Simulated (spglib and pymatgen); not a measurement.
# Rb(PRh)2: one structure

The cell below is in an arbitrary setting: basis, origin, orientation and order of atoms are not standard.

```
CELL_PARAMETERS angstrom
      3.06938     6.74926    -0.46627
      1.05327    -0.10396     5.42877
      4.40316     4.79444    -3.58003
ATOMIC_POSITIONS crystal
  P  0.21983 0.79576 0.61513
  P  0.21983 0.47838 0.98037
  Rb 0.21983 0.13707 0.29775
  Rh 0.71983 0.38707 0.29775
  Rh 0.71983 0.88707 0.29775
```

Task: Reduce this cell to its standard setting and name the space group.

Result: Tetragonal, point group 4/mmm, Pearson symbol tI10; the primitive cell holds 5 atoms. Sites, in one of the equivalent choices of origin:

Space group I4/mmm (No. 139); a = 3.9110 Å, b = 3.9110 Å, c = 13.7903 Å, α = 90.00°, β = 90.00°, γ = 90.00°

```
atom  site  symmetry       x       y       z
----  ----  --------  ------  ------  ------
Rb      2a     4/mmm  0.0000  0.0000  0.0000
P       4e       4mm  0.0000  0.0000  0.3413
Rh      4d      -4m2  0.0000  0.5000  0.2500
```

The structure is the DFT-relaxed one (GGA, GGA+U or r2SCAN) of Materials Project entry mp-1207113. (spglib and pymatgen; tolerance 0.01 Å.)
